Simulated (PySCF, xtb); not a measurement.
Al(AsH2)(Me)(OH) (CH6AlAsO), SMILES [Al]([OH])([AsH2])[CH3]. The values are those of a single conformer.

Harmonic wavenumbers (cm⁻¹) from GFN2-xTB run with xtb at its own minimum, in rising order: 69, 78, 96, 137, 167, 309, 417, 456, 494, 498, 543, 568, 616, 868, 997, 1301, 1461, 1466, 1808, 1840, 2923, 2933, 2940, 3755.

**Question.** What does PySCF with PBE0-D3(BJ)/def2-SVP give at its own minimum? (An estimate is asked for; the answer gives what the named calculation found.)

**Answer.** 25, 81, 120, 174, 183, 326, 362, 480, 523, 558, 633, 642, 699, 876, 989, 1207, 1418, 1421, 2205, 2224, 3043, 3139, 3155, 3978. Paired by order, the mean absolute difference is 96 cm⁻¹ and the zero-point energies are 38.2 and 40.7 kcal/mol.
